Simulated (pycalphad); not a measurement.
Effect of Ta content in Al-Ta

Source of the numbers: pycalphad with the COST 507 light-alloy database (1999); pressure 1 atm. The data set is of 1999 and partly superseded. Amounts are mole fractions of atoms.

```
alloy              liquidus (K)  first solid  solidus (K)                phases at 700 K
-----------------  ------------  -----------  -----------  -----------------------------
Al-17.81Ta (wt.%)          1623    AL3M_D022          934    FCC_A1 0.88, AL3M_D022 0.12
Al-41.03Ta (wt.%)          1792    AL3M_D022          934    FCC_A1 0.62, AL3M_D022 0.38
Al-49Ta (wt.%)                …    AL3M_D022          934                              …
Al-80.16Ta (wt.%)          1831     AL3TA2_H         1827  AL3TA2_L 0.84, AL3M_D022 0.16
```

Q: Fill in the missing entries.

A: 
- Al-49Ta (wt.%), liquidus (K): 1833
- Al-49Ta (wt.%), phases at 700 K: AL3M_D022 0.50, FCC_A1 0.50

Database names, with the compositions (at.%) that they take in these runs: AL3M_D022: Al 75 Ta 25; AL3TA2_H: Al 60 Ta 40; AL3TA2_L: Al 60 Ta 40. FCC_A1 is fcc.
